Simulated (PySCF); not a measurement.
H2I2Si, charge +1, doublet, at the geometry of the source list (a state made from the parent by changing its charge; the spin is typed, not shown lowest) (all electrons, no relativity); CAMB3LYP/3-21G in PySCF.

The PySCF input:
```python
from pyscf import gto, scf, dft

mol = gto.Mole()
mol.atom = '''
    Si   -0.00390000   -0.26580000    0.00550000
    I     2.01550000    1.13410000    0.00510000
    I    -1.98110000    1.19200000   -0.05340000
    H    -0.03290000   -1.00430000    1.25140000
    H     0.00240000   -1.05600000   -1.20860000
'''
mol.basis = '3-21g'
mol.charge = 1
mol.spin = 1
mol.verbose = 4
mol.build()

mf = dft.UKS(mol)
mf.xc = 'camb3lyp'
mf.kernel()
mf.analyze()
```

The log (banner, timings and long lists left out):

```
PySCF version 2.14.0

[INPUT] verbose = 4
[INPUT] num. atoms = 5
[INPUT] num. electrons = 121
[INPUT] charge = 1
[INPUT] spin (= nelec alpha-beta = 2S) = 1
[INPUT] symmetry False subgroup None
[INPUT] Mole.unit = angstrom
[INPUT] Symbol           X                Y                Z      unit          X                Y                Z       unit  Magmom
[...]
nuclear repulsion = 736.804739819377
number of shells = 37
number of NR pGTOs = 195
number of NR cGTOs = 79
basis = 3-21g
ecp = {}

******** <class 'pyscf.dft.uks.UKS'> ********
method = UKS
initial guess = minao
damping factor = 0
level_shift factor = 0
DIIS = <class 'pyscf.scf.diis.CDIIS'>
diis_start_cycle = 1
diis_space = 8
diis_damp = 0
SCF conv_tol = 1e-09
SCF conv_tol_grad = None
SCF max_cycles = 50
direct_scf = True
direct_scf_tol = 1e-13
number electrons alpha = 61  beta = 60
XC library pyscf.dft.libxc version 7.1.2
    S. Lehtola, C. Steigemann, M. J. T. Oliveira, and M. A. L. Marques,  SoftwareX 7, 1–5 (2018)
XC functionals = camb3lyp
    T. Yanai, D. P. Tew, and N. C. Handy,  Chem. Phys. Lett. 393, 51 (2004)
radial grids:
    Treutler-Ahlrichs [JCP 102, 346 (1995); DOI:10.1063/1.469408] (M4) radial grids

becke partition: Becke, JCP 88, 2547 (1988); DOI:10.1063/1.454033
pruning grids: <function nwchem_prune>
grids dens level: 3
symmetrized grids: False
atomic radii adjust function: <function treutler_atomic_radii_adjust>
small_rho_cutoff = 0
Set gradient conv threshold to 3.16228e-05
tot grids = 82712
init E= -14034.679873052

cycle= 1 E= -14069.2323837959  delta_E= -34.6  |g|= 0.282  |ddm|= 1.77
cycle= 2 E= -14069.2578278647  delta_E= -0.0254  |g|= 0.253  |ddm|= 1.11
cycle= 3 E= -14069.3120152442  delta_E= -0.0542  |g|= 0.0126  |ddm|= 0.512
cycle= 4 E= -14069.3124853376  delta_E= -0.00047  |g|= 0.00477  |ddm|= 0.0498
cycle= 5 E= -14069.3125725106  delta_E= -8.72e-05  |g|= 0.00194  |ddm|= 0.0203
cycle= 6 E= -14069.3125899638  delta_E= -1.75e-05  |g|= 0.000787  |ddm|= 0.0104
cycle= 7 E= -14069.3125919024  delta_E= -1.94e-06  |g|= 0.000373  |ddm|= 0.00458
cycle= 8 E= -14069.3125919976  delta_E= -9.52e-08  |g|= 0.000347  |ddm|= 0.00185
cycle= 9 E= -14069.3125921274  delta_E= -1.3e-07  |g|= 3.35e-05  |ddm|= 0.00098
cycle= 10 E= -14069.3125921298  delta_E= -2.48e-09  |g|= 7.18e-06  |ddm|= 0.000177
cycle= 11 E= -14069.3125921298  delta_E= 7.28e-12  |g|= 5.12e-06  |ddm|= 3.35e-05
Extra cycle  E= -14069.3125921299  delta_E= -8.37e-11  |g|= 4.06e-06  |ddm|= 2.73e-05
converged SCF energy = -14069.3125921299  <S^2> = 0.75198275  2S+1 = 2.0019818
**** SCF Summaries ****
Total Energy =                      -14069.312592129921541
Nuclear Repulsion Energy =             736.804739819377460
One-electron Energy =               -20801.453927719889180
Two-electron Energy =                 5995.336595770589156
Two-electron Coulomb Energy =         6370.191987848421377
DFT Exchange-Correlation Energy =     -374.855392077832278
**** MO energy ****
                             alpha | beta                alpha | beta
[...]
To work with the spin densities directly, `use mulliken_meta_spin()` only printing them here.

 ** Mulliken spin pop alpha/beta on meta-lowdin orthogonal AOs **
 ** Mulliken Spin Density (per AO)  **
spin_pop of  0 Si 1s       -0.00000
spin_pop of  0 Si 2s        0.00000
spin_pop of  0 Si 3s       -0.01288
spin_pop of  0 Si 4s        0.00023
spin_pop of  0 Si 2px      -0.00000
spin_pop of  0 Si 2py      -0.00000
spin_pop of  0 Si 2pz      -0.00000
spin_pop of  0 Si 3px      -0.01153
spin_pop of  0 Si 3py      -0.01505
spin_pop of  0 Si 3pz      -0.02616
spin_pop of  0 Si 4px      -0.00025
spin_pop of  0 Si 4py      -0.00020
spin_pop of  0 Si 4pz       0.00442
spin_pop of  1 I 1s       -0.00000
spin_pop of  1 I 2s       -0.00000
spin_pop of  1 I 3s       -0.00000
spin_pop of  1 I 4s       -0.00000
spin_pop of  1 I 5s        0.00112
spin_pop of  1 I 6s        0.00007
spin_pop of  1 I 2px       0.00000
spin_pop of  1 I 2py       0.00000
spin_pop of  1 I 2pz       0.00000
spin_pop of  1 I 3px       0.00000
spin_pop of  1 I 3py       0.00000
spin_pop of  1 I 3pz       0.00003
spin_pop of  1 I 4px       0.00000
spin_pop of  1 I 4py       0.00000
spin_pop of  1 I 4pz       0.00017
spin_pop of  1 I 5px       0.00648
spin_pop of  1 I 5py       0.00322
spin_pop of  1 I 5pz       0.45345
spin_pop of  1 I 6px       0.00008
spin_pop of  1 I 6py       0.00009
spin_pop of  1 I 6pz       0.00061
spin_pop of  1 I 3dxy     -0.00000
spin_pop of  1 I 3dyz     -0.00000
spin_pop of  1 I 3dz^2    -0.00000
spin_pop of  1 I 3dxz     -0.00000
spin_pop of  1 I 3dx2-y2   -0.00000
spin_pop of  1 I 4dxy     -0.00000
spin_pop of  1 I 4dyz     -0.00000
spin_pop of  1 I 4dz^2    -0.00000
spin_pop of  1 I 4dxz     -0.00000
spin_pop of  1 I 4dx2-y2   -0.00000
spin_pop of  2 I 1s       -0.00000
spin_pop of  2 I 2s       -0.00000
spin_pop of  2 I 3s       -0.00000
spin_pop of  2 I 4s       -0.00000
spin_pop of  2 I 5s        0.00112
spin_pop of  2 I 6s        0.00007
spin_pop of  2 I 2px       0.00000
spin_pop of  2 I 2py       0.00000
spin_pop of  2 I 2pz       0.00000
spin_pop of  2 I 3px       0.00000
spin_pop of  2 I 3py       0.00000
spin_pop of  2 I 3pz       0.00003
spin_pop of  2 I 4px       0.00000
spin_pop of  2 I 4py       0.00000
spin_pop of  2 I 4pz       0.00017
spin_pop of  2 I 5px       0.00627
spin_pop of  2 I 5py       0.00343
spin_pop of  2 I 5pz       0.45387
spin_pop of  2 I 6px       0.00008
spin_pop of  2 I 6py       0.00009
spin_pop of  2 I 6pz       0.00061
spin_pop of  2 I 3dxy     -0.00000
spin_pop of  2 I 3dyz     -0.00000
spin_pop of  2 I 3dz^2    -0.00000
spin_pop of  2 I 3dxz     -0.00000
spin_pop of  2 I 3dx2-y2   -0.00000
spin_pop of  2 I 4dxy     -0.00000
spin_pop of  2 I 4dyz     -0.00000
spin_pop of  2 I 4dz^2    -0.00000
spin_pop of  2 I 4dxz     -0.00000
spin_pop of  2 I 4dx2-y2   -0.00000
spin_pop of  3 H 1s        0.06512
spin_pop of  3 H 2s        0.00006
spin_pop of  4 H 1s        0.06510
spin_pop of  4 H 2s        0.00006
 ** Mulliken Spin Density (per atom)  **
spin density of  0 Si =     -0.06141
spin density of  1 I =      0.46532
spin density of  2 I =      0.46575
spin density of  3 H =      0.06518
spin density of  4 H =      0.06516
 ** Mulliken pop alpha/beta on meta-lowdin orthogonal AOs **
 ** Mulliken pop       alpha | beta **
In total            61.00000 | 60.00000
 ** Mulliken atomic charges   ( Nelec_alpha | Nelec_beta ) **
charge of  0Si =      0.24788  (     6.84535      6.90676 )
charge of  1I =      0.33861  (    26.56336     26.09804 )
charge of  2I =      0.33881  (    26.56347     26.09772 )
charge of  3H =      0.03735  (     0.51392      0.44873 )
charge of  4H =      0.03735  (     0.51391      0.44875 )

WARN: System has nonzero charge 1; the dipole moment is origin-dependent.
Location of origin: [0. 0. 0.]

Dipole moment(X, Y, Z, Debye):  0.03046,  2.17933, -0.04534
```
